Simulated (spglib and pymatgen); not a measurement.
Simulated powder pattern, Cu Kα1, λ = 1.54056 Å (kinematic, ideal powder, no thermal factors, no anomalous dispersion; the 14 strongest lines at most, above 1 %, up to 2θ = 90°):

| 2θ (°) | I/Imax (%) |
|---|---|
| 26.02 | 100 |
| 28.30 | 18 |
| 28.39 | 77 |
| 29.17 | 76 |
| 35.88 | 14 |
| 46.88 | 51 |
| 48.39 | 47 |
| 52.62 | 33 |
| 53.51 | 16 |
| 58.72 | 11 |
| 58.75 | 14 |
| 59.98 | 11 |
| 60.47 | 15 |
| 62.14 | 11 |

**Question.** Which structure gives this pattern?
A) GeF2, P2₁2₁2₁ (No. 19), a = 4.6916 Å, b = 5.0021 Å, c = 8.0702 Å, α = β = γ = 90.00°
B) GeF2, Pnma (No. 62), a = 8.2976 Å, b = 5.2570 Å, c = 4.3439 Å, α = β = γ = 90.00°
C) Fe3Ge, Pm-3m (No. 221), a = b = c = 3.6605 Å, α = β = γ = 90.00°
D) BaF2, Fm-3m (No. 225), a = b = c = 6.2257 Å, α = β = γ = 90.00°

**Answer.** A, GeF2, P2₁2₁2₁ (No. 19), a = 4.6916 Å, b = 5.0021 Å, c = 8.0702 Å, α = β = γ = 90.00°

Other candidates: BaF2, DFT-relaxed, Materials Project mp-1029; Fe3Ge, DFT-relaxed, Materials Project mp-20344; GeF2, DFT-relaxed, Materials Project mp-1095292.

The structure is the DFT-relaxed one (GGA, GGA+U or r2SCAN) of Materials Project entry mp-7595. Analysis: spglib and pymatgen, 0.01 Å.
